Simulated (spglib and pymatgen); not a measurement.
Space group P4₂/mnm (No. 136); a = b = 4.5379 Å, c = 8.7233 Å, α = β = γ = 90.00°

| atom | site | symmetry | x | y | z |
|---|---|---|---|---|---|
| Li | 4e | 2.mm | 0.0000 | 0.0000 | 0.3379 |
| Ge | 2a | m.mm | 0.0000 | 0.0000 | 0.0000 |
| F | 4f | m.2m | 0.2824 | 0.2824 | 0.0000 |
| F | 8j | ..m | 0.3083 | 0.3083 | 0.3480 |

**Question.** Describe the stacking of atomic layers parallel to (110) and the surface mesh of an ideal cut.

**Answer.** Surface mesh 6.418 Å × 8.723 Å, angle 90.0°, area 55.98 Å². The stacking repeats (up to a lateral shift) every 3.209 Å. Layers (atoms within 0.1 Å grouped), per mesh:

| layer | height (Å) | atoms | formal charge | gap to next (Å) |
|---|---|---|---|---|
| 1 | 0.00 | F6 Ge2 Li4 | +6 | 1.23 |
| 2 | 1.23 | F2 | -2 | 0.17 |
| 3 | 1.40 | F | -1 | 0.42 |
| 4 | 1.81 | F | -1 | 0.17 |
| 5 | 1.98 | F2 | -2 | 1.23 |

With formal charges Li +1, Ge +4, F -1: the layers are charged, but a repeat unit that starts at layer 4 has no dipole, Tasker type II (non-polar for that cut).

Coordinates from mp-7791 of the Materials Project (computed, not measured). By spglib and pymatgen, symprec 0.01 Å.
